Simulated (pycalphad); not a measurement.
Phase fractions of Al-0.02857Li-8.114Mg (wt.%)

Source of the numbers: pycalphad with the COST 507 light-alloy database (1999); pressure 1 atm. These are 1990s assessments: newer ones move some temperatures and phases. Amounts are mole fractions of atoms. Diffusion is slow at the low end, where real alloys seldom reach equilibrium.

```json
[
 {"T (°C)": "627", "LIQUID": "1.000", "FCC_A1": "-", "ALMG_BETA": "-"},
 {"T (°C)": "587", "LIQUID": "0.383", "FCC_A1": "0.617", "ALMG_BETA": "-"},
 {"T (°C)": "547", "LIQUID": "0.074", "FCC_A1": "0.926", "ALMG_BETA": "-"},
 {"T (°C)": "347", "LIQUID": "-", "FCC_A1": "1.000", "ALMG_BETA": "-"},
 {"T (°C)": "307", "LIQUID": "-", "FCC_A1": "0.967", "ALMG_BETA": "0.033"},
 {"T (°C)": "267", "LIQUID": "-", "FCC_A1": "0.915", "ALMG_BETA": "0.085"},
 {"T (°C)": "227", "LIQUID": "-", "FCC_A1": "0.875", "ALMG_BETA": "0.125"},
 {"T (°C)": "187", "LIQUID": "-", "FCC_A1": "0.844", "ALMG_BETA": "0.156"},
 {"T (°C)": "147", "LIQUID": "-", "FCC_A1": "0.820", "ALMG_BETA": "0.180"},
 {"T (°C)": "107", "LIQUID": "-", "FCC_A1": "0.803", "ALMG_BETA": "0.197"}
]
```

Database names, with the compositions (at.%) that they take in these runs: ALMG_BETA: Al 61 Mg 39. FCC_A1 is fcc.
